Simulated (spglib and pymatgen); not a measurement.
## Sm2GaCo2: a form to analyse

Here is the system:

```yaml
crystal:
  lattice:
    - [-2.14401, 2.53293, 4.51144]
    - [2.14401, -2.53293, 4.51144]
    - [2.14401, 2.53293, -4.51144]
  atoms:
    - { symbol: Sm, position: [0.30866, 0.80866, 0.50000] }
    - { symbol: Sm, position: [0.69134, 0.19134, 0.50000] }
    - { symbol: Ga, position: [0.00000, 0.00000, 0.00000] }
    - { symbol: Co, position: [0.73428, 0.50000, 0.23428] }
    - { symbol: Co, position: [0.26572, 0.50000, 0.76572] }
```

Reduce this cell to its standard setting and name the space group.

Orthorhombic, point group mmm, Pearson symbol oI10; the primitive cell holds 5 atoms. Sites, in one of the equivalent choices of origin:

Space group Immm (No. 71); a = 4.2880 Å, b = 5.0659 Å, c = 9.0229 Å, α = β = γ = 90.00°

| atom | site | symmetry | x | y | z |
|---|---|---|---|---|---|
| Sm | 4j | mm2 | 0.0000 | 0.5000 | 0.1913 |
| Ga | 2a | mmm | 0.0000 | 0.0000 | 0.0000 |
| Co | 4h | m2m | 0.0000 | 0.2343 | 0.5000 |

Structure: Materials Project mp-1207243, relaxed with DFT. (spglib and pymatgen; tolerance 0.01 Å.)
